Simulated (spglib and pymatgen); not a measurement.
Space group I4/mmm (No. 139); a = b = 5.810 Å, c = 8.006 Å, α = β = γ = 90.00°

```tsv
atom	site	symmetry	x	y	z
Ba	4d	-4m2	0.0000	0.5000	0.2500
Cr	2b	4/mmm	0.0000	0.0000	0.5000
Mo	2a	4/mmm	0.0000	0.0000	0.0000
O	4e	4mm	0.0000	0.0000	0.2438
O	8h	m.2m	0.2500	0.2500	0.0000
```

Q: List all atoms of the conventional cell.

A: 20 atoms, in fractional coordinates:

| atom | x | y | z |
|---|---|---|---|
| Ba | 0.0000 | 0.5000 | 0.2500 |
| Ba | 0.0000 | 0.5000 | 0.7500 |
| Ba | 0.5000 | 0.0000 | 0.2500 |
| Ba | 0.5000 | 0.0000 | 0.7500 |
| Cr | 0.0000 | 0.0000 | 0.5000 |
| Cr | 0.5000 | 0.5000 | 0.0000 |
| Mo | 0.0000 | 0.0000 | 0.0000 |
| Mo | 0.5000 | 0.5000 | 0.5000 |
| O | 0.0000 | 0.0000 | 0.2438 |
| O | 0.0000 | 0.0000 | 0.7562 |
| O | 0.5000 | 0.5000 | 0.2562 |
| O | 0.5000 | 0.5000 | 0.7438 |
| O | 0.2500 | 0.2500 | 0.0000 |
| O | 0.2500 | 0.2500 | 0.5000 |
| O | 0.2500 | 0.7500 | 0.0000 |
| O | 0.2500 | 0.7500 | 0.5000 |
| O | 0.7500 | 0.2500 | 0.0000 |
| O | 0.7500 | 0.2500 | 0.5000 |
| O | 0.7500 | 0.7500 | 0.0000 |
| O | 0.7500 | 0.7500 | 0.5000 |

The structure is the DFT-relaxed one (GGA, GGA+U or r2SCAN) of Materials Project entry mp-1079901. (spglib and pymatgen; tolerance 0.01 Å.)
